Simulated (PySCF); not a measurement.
Gas-phase reaction: F₂ + 3 SiH₂ → SiHF₂ + Si₂H₅

Energies from PySCF (xtb for GFN2), thermal terms from the rigid-rotor harmonic-oscillator model, ideal gas at 1 bar. † marks an energy on the PBE0/def2-TZVP geometry and frequencies; other levels use their own. 6-31G* has spherical d functions here. Open shells (unrestricted): SiHF₂ (multiplicity 2), Si₂H₅ (multiplicity 2); the rest are closed-shell singlets. GFN2 has no spin-polarisation term. B3LYP is the form with VWN-RPA correlation. SiHF₂, Si₂H₅: computed as isolated molecules; such fragments, hydroxides, amides, oligomers or adducts are transient or little studied in the gas. The harmonic model lacks anharmonicity and excited electronic states, which grow with temperature; levels with a mode under 35 cm⁻¹ are left out. Internal rotation in Si₂H₅ is treated as a harmonic vibration of one conformer, which makes the entropy rough.

ΔH° and ΔS° at 298 K: B3LYP/6-31G* -1099 kJ, -261 J/K; B3LYP/def2-TZVP† -1140 kJ, -260 J/K; GFN2-xTB -945 kJ, -251 J/K.

**Question.** With the heat capacities included, give log10 K (1 bar) at 500, 1000, 1600, 1800, 2500 K from B3LYP/6-31G*, B3LYP/def2-TZVP†, GFN2-xTB.

**Answer.** 
```
T (K)  B3LYP/6-31G*  B3LYP/def2-TZVP†  GFN2-xTB
-----  ------------  ----------------  --------
500           101.2             105.5      85.7
1000           44.0              46.1      36.6
1600           22.7              24.1      18.4
1800           18.9              20.1      15.1
2500           10.2              11.1       7.7
```
